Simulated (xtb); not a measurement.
SnHF2Br, SMILES [F][SnH]([F])[Br]. All values are semi-empirical tight-binding results from xtb (GFN2-xTB unless named), good for trends rather than for accurate numbers. Coordinates come from a GFN2-xTB optimisation. The structure was generated by enumeration; whether it is a known compound was not checked.

Optimised geometry:

Bond lengths (Å): Sn1–F2 1.948, Sn1–F3 1.948, Sn1–Br4 2.454, Sn1–H5 1.712. Angles (°): F2–Sn1–F3 103.2, F2–Sn1–Br4 105.4, F2–Sn1–H5 107.4, F3–Sn1–Br4 105.4, F3–Sn1–H5 107.4, Br4–Sn1–H5 125.9.
Charge 0, spin multiplicity 1.

For metal compounds this method's bond lengths and energies can be far off.

Computed properties:
| Property | Result |
|---|---|
| point group as xtb finds it | Cs |
| orbital gap | 3.00 eV |
| zero-point energy | 4.9 kcal/mol |
| G − E(el) at 298.15 K (modified RRHO) | -16.1 kcal/mol |

Computed atomic charges and the Wiberg bond orders between heavy atoms:
charges (e) Sn1 0.51, F2 -0.29, F3 -0.29, Br4 -0.04, H5 0.11. Bond orders Sn1–F2 0.84, Sn1–F3 0.84, Sn1–Br4 0.93.
